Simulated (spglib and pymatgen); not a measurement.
Hf$_{2}$Te in C2/m

```cif
data_Hf16Te8
_chemical_formula_sum 'Hf16 Te8'
_space_group_name_H-M_alt 'C2/m'
_space_group_IT_number 12
_space_group_name_Hall '-C 2y'
_cell_length_a 15.23857
_cell_length_b 3.74364
_cell_length_c 10.08670
_cell_angle_alpha 90.000
_cell_angle_beta 90.351
_cell_angle_gamma 90.000
loop_
_space_group_symop_operation_xyz
  'x, y, z'
  '-x, -y, -z'
  '-x, y, -z'
  'x, -y, z'
  'x+1/2, y+1/2, z'
  '-x+1/2, -y+1/2, -z'
  '-x+1/2, y+1/2, -z'
  'x+1/2, -y+1/2, z'
loop_
_atom_site_label
_atom_site_type_symbol
_atom_site_symmetry_multiplicity
_atom_site_Wyckoff_symbol
_atom_site_fract_x
_atom_site_fract_y
_atom_site_fract_z
_atom_site_occupancy
Hf1 Hf 4 i 0.25024 0.00000 0.61624 1
Hf2 Hf 4 i 0.22108 0.00000 0.12659 1
Hf3 Hf 4 i 0.41042 0.00000 0.34221 1
Hf4 Hf 4 i 0.08829 0.00000 0.42463 1
Te1 Te 4 i 0.08355 0.50000 0.20001 1
Te2 Te 4 i 0.36651 0.50000 0.12988 1
```

**Question.** Do the factor-group analysis of the Γ-point phonons.

**Answer.** Point group 2/m, 12 atoms in the primitive cell, 36 modes. Γ = 12Ag + 6Bg + 6Au + 12Bu. Acoustic: Au + 2Bu. IR active: 5Au + 10Bu. Raman active: 12Ag + 6Bg. Silent: none. (Labels as in phonopy's character tables, standard setting.)

Coordinates from mp-567584 of the Materials Project (computed, not measured). (spglib and pymatgen; tolerance 0.01 Å.)
